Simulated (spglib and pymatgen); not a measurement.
The cell below is in an arbitrary setting: basis, origin, orientation and order of atoms are not standard.

```xyz
16
Lattice="-7.8881 8.6757 -8.2450 5.1906 -2.2443 10.9968 1.6297 4.9560 -8.9340" Properties=species:S:1:pos:R:3 pbc="T T T"
Cs    -1.9347    10.9309    -7.1859
Cs    -4.9689    12.4935   -13.7195
Cs     1.6249     3.5929     1.9193
Cs    -0.5316     4.2746    -2.5438
P     -5.0463    10.3048   -10.0146
P     -0.4541     6.4634    -6.2488
Se    -2.5115     7.4699    -5.7635
Se    -2.9889     9.2982   -10.4998
Se    -5.2206     9.1744    -8.1452
Se    -3.0385     7.0027    -3.5580
Se    -0.2799     7.5938    -8.1181
Se     4.4435     2.0888     4.5045
Se    -2.4620     9.7655   -12.7054
Se     3.1348     3.7594    -1.5261
Se    -1.2432     7.5558    -0.5985
Se     0.9334     6.9681    -4.6680
```

Question: Determine the space group and list the independent atoms.

Answer: Triclinic, point group -1, Pearson symbol aP16; the primitive cell holds 16 atoms. Sites, in one of the equivalent choices of origin:

Space group P-1 (No. 2); a = 7.4974 Å, b = 7.6240 Å, c = 10.3457 Å, α = 85.55°, β = 87.86°, γ = 85.27°

```csv
atom,site,symmetry,x,y,z
Cs,2i,1,0.1995,0.8583,0.3647
Cs,2i,1,0.2217,0.2778,0.9688
P,2i,1,0.7508,0.2097,0.2210
Se,2i,1,0.0210,0.6738,0.7091
Se,2i,1,0.4956,0.4055,0.2419
Se,2i,1,0.3022,0.0393,0.6759
Se,2i,1,0.4055,0.3953,0.4587
Se,2i,1,0.7308,0.2268,0.0095
```

The structure is the DFT-relaxed one (GGA, GGA+U or r2SCAN) of Materials Project entry mp-569060. Worked out with spglib and pymatgen to 0.01 Å.
